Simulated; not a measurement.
**Variants of one calculation on GaH6N2F3 (P1, 12 atoms in the cell)**

```yaml
crystal:
  lattice:
    - [5.03052, -2.01437, 0.00000]
    - [5.03052, 2.01437, 0.00000]
    - [-4.85612, 0.00000, 5.18080]
  atoms:
    - { symbol: Ga, position: [0.50444, 0.49701, 0.50111] }
    - { symbol: H, position: [0.17301, 0.17203, 0.03977] }
    - { symbol: H, position: [0.82594, 0.83692, 0.95574] }
    - { symbol: H, position: [0.62670, 0.02599, 0.75227] }
    - { symbol: H, position: [0.37161, 0.96318, 0.24220] }
    - { symbol: H, position: [0.96805, 0.37455, 0.24916] }
    - { symbol: H, position: [0.03392, 0.62642, 0.75522] }
    - { symbol: N, position: [0.22544, 0.22350, 0.22608] }
    - { symbol: N, position: [0.77073, 0.77800, 0.76757] }
    - { symbol: F, position: [0.50574, 0.50509, 0.23885] }
    - { symbol: F, position: [0.49335, 0.49747, 0.77030] }
    - { symbol: F, position: [0.00108, 0.99984, 0.50173] }
```

Base run A: PBE0, default PAW files made with PBE run with an electronic-structure code, self-consistent single point.

Its settings: basis.ecutwfc = 420 eV; kpoints.mp_grid.grid = 4 4 2; hamiltonian.xc = pbe0; hamiltonian.pseudopotentials = {kind: paw} (the program's default PAW files); scf.occupations.method = fixed.

The starting cell comes from a database of computed structures (which also holds hypothetical and non-ambient phases and stackings), without a prior relaxation at this level. Its atoms were displaced at random from the sites of space group no. 12. In the base run, with a pressure of about -4 GPa the cell is away from its equilibrium volume at this level. In the base run, forces exceed 1 eV/Å. The program's pressure includes its estimate of the finite-basis (Pulay) stress.

ΔF is the free energy per atom less that of run A. A dash stands where there is no value to compare (another energy zero or no entropy term, no result, no spin, no clean gap, or a mesh too coarse for one). Absolute energies have different zeros for different potentials, functionals, Hubbard and dispersion terms and are not compared across them.

Runs:
- B: hamiltonian.xc: pbe0 → pbesol [PBEsol]
- C: hamiltonian.xc: pbe0 → hse06 [HSE06]
- D: kpoints.mp_grid.grid: 4 4 2 → 3 3 2
- E: kpoints.mp_grid.grid: 4 4 2 → 4 4 3
- F: kpoints.mp_grid.grid: 4 4 2 → 4 4 3; kpoints.mp_grid.shift: default → 0.5 0.5 0.5
- G: scf.convergence.dr2_threshold: default (1e-07 eV) → 1e-05 eV
- H: scf.self_checks: default → high
- I: scf.mixing.algorithm: default (the program chose MSR1) → broyden; scf.mixing.beta: default → 0.9

```csv
run,ΔF (meV/atom),pressure (GPa),largest force (eV/Å),gap on the mesh (eV),k-points,rough core time (s)
A,0.00,-4.36,1.958,7.894,20,300
B,–,-2.92,1.966,5.153,20,5
C,–,-4.28,1.958,7.134,20,300
D,0.09,-4.36,1.958,7.896,10,70
E,-0.03,-4.36,1.958,7.914,26,200
F,-0.02,-4.36,1.958,8.104,24,200
G,0.00,-4.36,1.958,7.894,20,200
H,0.00,-4.36,1.958,7.894,20,200
I,0.00,-4.36,1.958,7.894,20,200
```

Run F against A: The free energy hardly moves (within 1 meV/atom), the pressure stays at -4.36 GPa, the largest force stays at 1.958 eV/Å and the gap on the mesh goes from 7.894 to 8.104 eV.

Run B against A: The pressure goes from -4.36 to -2.92 GPa, the largest force moves little (1.958 to 1.966 eV/Å) and the gap on the mesh goes from 7.894 to 5.153 eV.

Keys are those of the program.
